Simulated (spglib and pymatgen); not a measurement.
```cif
data_Bi2Dy6Fe
_chemical_formula_sum 'Dy6 Fe1 Bi2'
_space_group_name_H-M_alt 'P-62m'
_space_group_IT_number 189
_space_group_name_Hall 'P -6 -2'
_cell_length_a 8.34103
_cell_length_b 8.34103
_cell_length_c 4.18887
_cell_angle_alpha 90.000
_cell_angle_beta 90.000
_cell_angle_gamma 120.000
loop_
_atom_site_label
_atom_site_type_symbol
_atom_site_symmetry_multiplicity
_atom_site_Wyckoff_symbol
_atom_site_fract_x
_atom_site_fract_y
_atom_site_fract_z
_atom_site_occupancy
Dy1 Dy 3 g 0.76689 0.76689 0.50000 1
Dy2 Dy 3 f 0.00000 0.60394 0.00000 1
Fe1 Fe 1 a 0.00000 0.00000 0.00000 1
Bi1 Bi 2 d 0.33333 0.66667 0.50000 1
```

Task: List the strongest reflections for Cu Kα radiation (λ = 1.54184 Å).

Result: Simulated powder pattern, Cu Kα, λ = 1.54184 Å (kinematic, ideal powder, no thermal factors, no anomalous dispersion; the 30 strongest lines at most, above 1 %, up to 2θ = 90°):

```tsv
2θ (°)	I/Imax (%)	hkl
21.21	8.0	(0001)
21.30	4.3	(1 1 -2 0)
30.24	100	(1 1 -2 1)
32.74	60	(2 0 -2 1)
32.80	59	(2 1 -3 0)
37.35	32	(3 0 -3 0)
39.39	34	(2 1 -3 1)
43.19	22	(0002)
43.39	6.1	(2 2 -4 0)
45.26	6.9	(3 1 -4 0)
50.50	13	(3 1 -4 1)
55.28	27	(2 1 -3 2)
58.40	17	(3 0 -3 2)
58.56	9.9	(4 1 -5 0)
60.04	23	(3 2 -5 1)
62.89	4.1	(2 2 -4 2)
63.01	21	(4 1 -5 1)
64.35	4.9	(3 1 -4 2)
64.50	4.1	(5 0 -5 0)
67.36	3.5	(3 3 -6 0)
68.77	4.9	(4 2 -6 0)
71.22	8.9	(1 1 -2 3)
72.59	6.1	(2 0 -2 3)
72.88	7.2	(4 2 -6 1)
75.48	9.5	(4 1 -5 2)
76.65	4.9	(2 1 -3 3)
80.82	4.3	(5 0 -5 2)
83.46	3.9	(3 3 -6 2)
83.59	3.5	(5 2 -7 0)
84.77	5.8	(4 2 -6 2)
```

The structure is the DFT-relaxed one (GGA, GGA+U or r2SCAN) of Materials Project entry mp-1205871. (spglib and pymatgen; tolerance 0.01 Å.)
